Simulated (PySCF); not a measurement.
A structure optimised at B3LYP-D3(BJ)/def2-SVP, used in a PySCF frequency run:

```xyz
15

C      2.6188     0.1689    -0.5649
C      1.1678     0.6203    -0.6657
Se     0.0339    -0.4133     0.5791
C     -1.6618     0.5307     0.2241
C     -2.2718     0.2458    -1.1416
H      3.0146     0.3134     0.4528
H      2.7257    -0.8973    -0.8208
H      3.2516     0.7458    -1.2590
H      1.0621     1.6844    -0.4036
H      0.7820     0.4777    -1.6858
H     -1.4758     1.6060     0.3715
H     -2.3300     0.2034     1.0355
H     -2.4629    -0.8300    -1.2741
H     -1.6085     0.5710    -1.9582
H     -3.2285     0.7836    -1.2590
```
Charge 0, spin multiplicity 1.

**Question.** Write its SMILES and formula.

**Answer.** CC[Se]CC, C4H10Se

**Question.** What are its rotational constants (standard atomic weights)?

**Answer.** 5.3140, 1.9061, 1.5304 GHz
